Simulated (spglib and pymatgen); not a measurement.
Simulated powder pattern, Co Kα, λ = 1.79026 Å (kinematic, ideal powder, no thermal factors, no anomalous dispersion; the 14 strongest lines at most, above 1 %, up to 2θ = 90°):

```tsv
2θ (°)	I/Imax (%)
8.42	67
31.41	91
35.87	82
36.38	46
36.45	34
38.87	45
40.94	100
43.14	69
44.58	30
48.75	65
54.44	46
64.14	28
67.22	34
76.88	33
```

Q: To which candidate does the pattern belong?
A. Ho(FeSn)6, Immm (No. 71), a = 5.4348 Å, b = 8.9617 Å, c = 28.1318 Å, α = β = γ = 90.00°
B. La2(SnPb)3, Pmmm (No. 47), a = 4.8766 Å, b = 4.8867 Å, c = 9.7477 Å, α = β = γ = 90.00°
C. La6Fe13Sn, I4/mcm (No. 140), a = b = 8.0944 Å, c = 24.3818 Å, α = β = γ = 90.00°
D. LaCeSn6, P4/mmm (No. 123), a = b = 4.7686 Å, c = 9.5278 Å, α = β = γ = 90.00°

A: C, La6Fe13Sn, I4/mcm (No. 140), a = b = 8.0944 Å, c = 24.3818 Å, α = β = γ = 90.00°

Other candidates: LaCeSn6, DFT-relaxed, Materials Project mp-1223176; Ho(FeSn)6, DFT-relaxed, Materials Project mp-1172877; La2(SnPb)3, DFT-relaxed, Materials Project mp-1223431.

Coordinates from mp-1198430 of the Materials Project (computed, not measured). By spglib and pymatgen, symprec 0.01 Å.
